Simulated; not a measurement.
Output of an unnamed-code run (abridged):

```
WARN basis.ecutwfc = 420 eV, the default
WARN dft: RAYON_NUM_THREADS=1 ignored (pool sized by the plan → 1); use --threads N
Pseudopotentials: kind: paw
Pseudopotential: Sr, paw, valence charge 10
Pseudopotential: C, paw, valence charge 4
Crystal: 6 atoms, lattice volume = 209.818 Å³
Basis set: ecut = 420 eV, 4067 PW (Γ), exchange–correlation on 80×80×80 points (8 copies of the dense FFT grid, shifted against one another)
Bands: 30, of which v1, the nominal top of the filled ones, is band 24 counted from 1 (23 counted from 0)
Symmetry: 1 space group operations
Space group: P1 (ITA 1), of the structure as read, at distance tolerance 5.9e-5 Å
k-points: 63 of 125 (time reversal used)
Initial density: superposition of atomic densities (neutral atoms: chi_scale 0, normalization atom), corrected by the library's trained network
Initial wavefunctions: pseudopotential atomic-orbital guess
Eigensolver: davidson
Functional: x = pbe(κ = 0.804, μ = 0.2195149727645171), c = pbe(β = 0.06672455060314922)
SCF iter   1: F=—  HF=-14673.515634 eV  |F-HF|=—  |Δ(HF+E_count)|=         —  Δρ=5.37e-3  dr2=1.72e-1  ethr=1.77e-3  ⟨swp⟩=11.0  Hψ=11757  notcnv=0
all-band conjugate gradients solve this SCF's bands
preconditioner: auto → Kerker (q_TF=auto, 2.134 Å⁻¹)
SCF iter   2: F=—  HF=-14673.496778 eV  |F-HF|=—  |Δ(HF+E_count)|=   1.89e-2  Δρ=1.75e-3  dr2=1.86e-2  ethr=3.59e-4  ⟨swp⟩=1.0  Hψ=2397  notcnv=0
SCF iter   3: F=—  HF=-14673.495440 eV  |F-HF|=—  |Δ(HF+E_count)|=   1.34e-3  Δρ=5.78e-4  dr2=1.66e-3  ethr=3.88e-5  ⟨swp⟩=2.0  Hψ=2110  notcnv=0
SCF iter   4: F=—  HF=-14673.495522 eV  |F-HF|=—  |Δ(HF+E_count)|=   8.20e-5  Δρ=2.54e-4  dr2=2.54e-4  ethr=3.46e-6  ⟨swp⟩=2.3  Hψ=2660  notcnv=0
SCF iter   5: F=—  HF=-14673.495524 eV  |F-HF|=—  |Δ(HF+E_count)|=   1.55e-6  Δρ=4.91e-5  dr2=6.82e-6  ethr=5.30e-7  ⟨swp⟩=2.2  Hψ=2518  notcnv=0
SCF iter   6: F=—  HF=-14673.495537 eV  |F-HF|=—  |Δ(HF+E_count)|=   1.35e-5  Δρ=1.11e-5  dr2=2.74e-7  ethr=1.42e-8  ⟨swp⟩=2.2  Hψ=3203  notcnv=0
SCF iter   7: F=-14673.495537 eV  HF=-14673.495537 eV  |F-HF|=1.20e-9  |Δ(HF+E_count)|=   2.02e-7  Δρ=3.30e-6  dr2=3.69e-8  ethr=2.08e-10  ⟨swp⟩=10.3  Hψ=9792  notcnv=0
SCF 1 converged in 7 iterations: F = -14673.495537 eV  dr2 = 3.69e-8
SCF converged after 7 iterations
Free energy (F): -14673.495537 eV
Harris-Foulkes:  -14673.495537 eV  (|F-HF|=1.20e-9)
Internal energy: -14673.451722 eV  (E = F + TS)
E sigma→0 (E₀):  -14673.473630 eV
Entropy (-TS):   -0.043815 eV (-7.303 meV/atom)
Fermi energy:    5.456500 eV
--- Per-component energies (eV) ---
  E_band       = -481.611498
  E_kinetic    = 1141.365984
  E_local      = -3251.508261  (includes V_loc(G=0)·N_el)
  E_nonlocal   = 864.416348
  E_hartree    = 847.725194
  E_xc         = -783.052890
  E_vxc        = -758.680312  (∫ρ·V_xc dr)
  E_paw        = -10974.617693  (= ΣΔE_a)
  E_vpaw       = -172.657811  (= ΣTr[D̂ρ^β])
  E_aug_tail   = 0.000004  (compensation charges beyond the density's cutoff)
  E_ewald      = -2517.780408
  E_smearing   = -0.043815  (= −TS)
  E_closure    = 0.000000  (closes the sum)
  Σ components = -14673.495537   (vs F -14673.495537, Δ=0.00e0)
--- Forces (eV/Å), atoms counted from 1 ---
  atom   1  Sr     0.03617146     0.05066150     0.06651301
  atom   2  Sr    -0.05372725     0.04513647    -0.07445165
  atom   3  Sr     0.09286652    -0.10387556     0.08396985
  atom   4  Sr    -0.34866386    -0.25740499     0.33813578
  atom   5  C      0.30284791     0.05182601    -0.06180719
  atom   6  C     -0.02953399     0.21366351    -0.35235648
  max |Σ_I F_I| component: 3.92e-5 eV/Å
--- Stress (GPa, compression-positive) ---
        0.786398       0.330323      -0.188612
        0.330323       0.800107       0.379880
       -0.188612       0.379880       0.777404
  P = ⅓ Tr σ = 0.7880 GPa (7.880 kbar)
  The stress holds the Pulay correction. Without it, at fixed plane waves, as pw.x and ABINIT print it: P = 0.7394 GPa
--- Band table (eV; the first three rows and the last of 63) ---
  k-point 0: bands = ["-29.9886", "-29.8489", "-29.8175", "-29.7767", "-12.2123", "-12.2114", "-12.0640", "-12.0498", "-12.0086", "-11.9969", "-11.9667", "-11.9422", "-11.9313", "-11.7082", "-11.6294", "-11.5975", "-3.1139", "-1.7830", "3.4900", [...]
  k-point 1: bands = ["-29.9884", "-29.8485", "-29.8178", "-29.7770", "-12.2032", "-12.2000", "-12.0632", "-12.0513", "-11.9984", "-11.9846", "-11.9705", "-11.9476", "-11.9344", "-11.7240", "-11.6442", "-11.6073", "-2.9954", "-1.9217", "3.6146", [...]
  k-point 2: bands = ["-29.9881", "-29.8478", "-29.8183", "-29.7776", "-12.1868", "-12.1777", "-12.0670", "-12.0508", "-12.0055", "-11.9884", "-11.9608", "-11.9371", "-11.9044", "-11.7830", "-11.6683", "-11.6154", "-2.6807", "-2.2680", "3.8784", [...]
  k-point 62: bands = ["-29.9879", "-29.8469", "-29.8190", "-29.7778", "-12.1955", "-12.1723", "-12.0998", "-12.0508", "-12.0121", "-11.9708", "-11.9602", "-11.9283", "-11.9195", "-11.7365", "-11.6920", "-11.6120", "-2.6745", "-2.2492", "3.7448", [...]
```

The structure:

```xyz
6
Lattice="5.9422 0.0000 0.0000 0.0000 5.9422 0.0000 0.0000 0.0000 5.9422" Properties=species:S:1:pos:R:3 pbc="T T T"
Sr     4.4209     4.4750     4.4638
Sr     4.4689     1.4622     1.5024
Sr     1.4633     4.4551     1.4898
Sr     1.5067     1.5248     4.4012
C     -0.0308     0.0003    -0.0170
C      3.0266     2.9381     3.0152
```

Q: Write an input that gives this output.

A: Other spellings and defaults could give the same log, and not every line can be read from it. The input that was run (DFT, PBE, plane waves, default PAW files):

Input for the unnamed code:
```yaml
# Sr2C
crystal:
  lattice:
    - [5.94220900, 0.00000000, 0.00000000]
    - [0.00000000, 5.94220900, 0.00000000]
    - [0.00000000, 0.00000000, 5.94220900]
  atoms:
    - { symbol: Sr, position_ang: [4.42090248, 4.47496470, 4.46383494] }
    - { symbol: Sr, position_ang: [4.46888582, 1.46224691, 1.50244595] }
    - { symbol: Sr, position_ang: [1.46326302, 4.45514743, 1.48978310] }
    - { symbol: Sr, position_ang: [1.50667680, 1.52479460, 4.40123377] }
    - { symbol: C, position_ang: [-0.03082224, 0.00026740, -0.01697689] }
    - { symbol: C, position_ang: [3.02661067, 2.93810147, 3.01518975] }
kpoints:
  mp_grid:
    grid: [5, 5, 5]
hamiltonian:
  xc: pbe
  pseudopotentials:
    kind: paw
scf:
  occupations:
    method: gaussian
    width: 0.1
output:
  forces: true
  eigenvalues: true
  stress: true
```

The starting cell was generated: these elements placed on a structure prototype, without a prior relaxation; it need not be a known phase or ordering of this composition. Its atoms were displaced at random. The unnamed code's pressure includes its estimate of the finite-basis (Pulay) stress.

The unnamed code is an electronic-structure program.
